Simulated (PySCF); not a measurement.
Gas-phase reaction: InF3 + CF2 = InF + CF4

Energies from PySCF (xtb for GFN2), thermal terms from the rigid-rotor harmonic-oscillator model, ideal gas at 1 bar. † marks an energy on the PBE0/def2-TZVP geometry and frequencies; other levels use their own. MP2 and CCSD(T) freeze the core. All species are closed-shell singlets. In: scalar-relativistic def2 core potential, no spin-orbit coupling. MP2 isn't extrapolated to the basis-set limit; its ΔH°(298 K) is -238.9 kJ in def2-SVP and -239.3 kJ in def2-TZVPP. CCSD(T) isn't extrapolated to the basis-set limit; its ΔH°(298 K) is -250.3 kJ in def2-SVP and -223.8 kJ in def2-TZVPP. The harmonic model lacks anharmonicity and excited electronic states, which grow with temperature; levels with a mode under 35 cm⁻¹ are left out.

ΔH° and ΔS° at 298 K: CCSD(T)/def2-TZVPP† -224 kJ, -53 J/K; GFN2-xTB -406 kJ, -69 J/K; MP2/def2-SVP† -239 kJ, -53 J/K; MP2/def2-TZVPP† -239 kJ, -53 J/K.

**Question.** With the heat capacities included, give log10 K (1 bar) at 600, 1000, 1400, 1600, 2500 K from CCSD(T)/def2-TZVPP†, GFN2-xTB, MP2/def2-SVP†, MP2/def2-TZVPP†.

**Answer.** 
| T (K) | CCSD(T)/def2-TZVPP† | GFN2-xTB | MP2/def2-SVP† | MP2/def2-TZVPP† |
|---|---|---|---|---|
| 600 | 16.6 | 31.6 | 17.9 | 18.0 |
| 1000 | 8.7 | 17.4 | 9.5 | 9.5 |
| 1400 | 5.3 | 11.3 | 5.9 | 5.9 |
| 1600 | 4.3 | 9.4 | 4.8 | 4.8 |
| 2500 | 1.6 | 4.6 | 2.0 | 2.0 |
